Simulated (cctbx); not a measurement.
## Lattice, Laue class and space group of a new crystal

Cell: a = 8.7200 Å, b = 8.7200 Å, c = 4.8670 Å, α = 90.00°, β = 90.00°, γ = 90.00°. Expected content of the cell: Y2 Fe8 Cr8 Al8.

The data are simulated with cctbx, not measured: Cu Kα, λ = 1.54184 Å, to d = 0.8 Å, 95 % of the full sphere, strongest reflection 70000 counts, noise from counting, a 1.5 % proportional error and a noise floor of 15 counts (s.d.); no absorption.

A first pass over the reflections prints:

```text
2835 reflections to d = 0.803 A
centring   violations  <I/sigma> of those
    A        615 of  1407     12.3
    B        610 of  1405     12.3
    C        621 of  1446     12.1
    I          0 of  1421     -0.0
    R        827 of  1874     13.8
    F        923 of  2129     12.3
Laue class    unique    Rint  (classes that these axes allow; Friedel mates merged)
I 1 2/m 1         406   0.014
I 1 1 2/m         425   0.014
I 2/m 1 1         406   0.014
I m m m           241   0.015
I 4/m             214   0.015
I 4/m m m         132   0.016
space group    extra absences  I>4sigma  <I/sigma>
I 4 2 2                 0          0         -  acentric
I 4 m m                 0          0         -  acentric
I -4 m 2                0          0         -  acentric
I -4 2 m                0          0         -  acentric
I 4/m m m               0          0         -  centric
Wilson B = 1.84 A^2   <|E^2-1|> = 0.796 (0.968 centric, 0.736 acentric)   E^2>4: 1.5 %
shell (A)         n   <I/sigma>
 6.17 - 1.60     21    108.8
 1.60 - 1.27     17    111.3
 1.27 - 1.11     17     86.9
 1.11 - 1.01     17     91.4
 1.01 - 0.94     14     84.2
 0.94 - 0.88     15     74.9
 0.88 - 0.84     14     52.3
 0.84 - 0.80     17     66.1
```

Q: Read the symmetry from these tables.

The reflections that I centring forbids are absent (⟨I/σ⟩ near 0), so the lattice is I.

Rint stays low (0.014 to 0.016) up to I 4/m m m, the highest class in these axes.

5 settings pass the absence test. No glide or screw absences show, which leaves I 4 2 2, I 4 m m, I -4 m 2, I -4 2 m and I 4/m m m.

⟨|E²−1|⟩ = 0.796 leans to a non-centrosymmetric structure. Here that hint misleads: the statistic assumes many like atoms on general positions, and few, heavy or special-position atoms break it. The Wilson B of 1.84 Å² means U ≈ 0.0233 Å².

The true group is I4/mmm (no. 139), Laue class 4/mmm, centrosymmetric. The tables only narrow the choice to the tied entries; cell content, site symmetry and trial solutions must settle it.

This is a model crystal, built by substitution and not relaxed, with assumed displacement parameters.

The run (cctbx, space-group search, YAl4Cr4Fe4) took 0.46 s on 1 thread of Arm Neoverse N1, shared host.

[Logs are printed without paths, hosts, clocks, repeated set-up lines and the standing remarks that a program may print on its own settings, such as how far it seeks lower states.]
